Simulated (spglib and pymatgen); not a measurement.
Space group Pnma (No. 62); a = 5.998 Å, b = 3.826 Å, c = 7.257 Å, α = 90.00°, β = 90.00°, γ = 90.00°

| atom | site | symmetry | x | y | z |
|---|---|---|---|---|---|
| Mn | 4c | .m. | 0.0304 | 0.2500 | 0.1812 |
| Si | 4c | .m. | 0.2359 | 0.7500 | 0.3777 |
| Rh | 4c | .m. | 0.1618 | 0.2500 | 0.5639 |

### Question
Describe the stacking of atomic layers parallel to (100) and the surface mesh of an ideal cut.

### Answer
Surface mesh 3.826 Å × 7.257 Å, angle 90.0°, area 27.76 Å². The stacking repeats (up to a lateral shift) every 5.998 Å. Layers (atoms within 0.1 Å grouped), per mesh:

```csv
layer,height (Å),atoms,gap to next (Å)
1,0.00,Rh,0.44
2,0.44,Si,0.17
3,0.61,Si,0.44
4,1.06,Rh,0.79
5,1.85,Mn,0.36
6,2.21,Mn,0.79
7,3.00,Rh,0.44
8,3.44,Si,0.17
9,3.61,Si,0.44
10,4.06,Rh,0.79
11,4.85,Mn,0.36
12,5.21,Mn,0.79
```

Structure: Materials Project mp-22565, relaxed with DFT. Worked out with spglib and pymatgen to 0.01 Å.
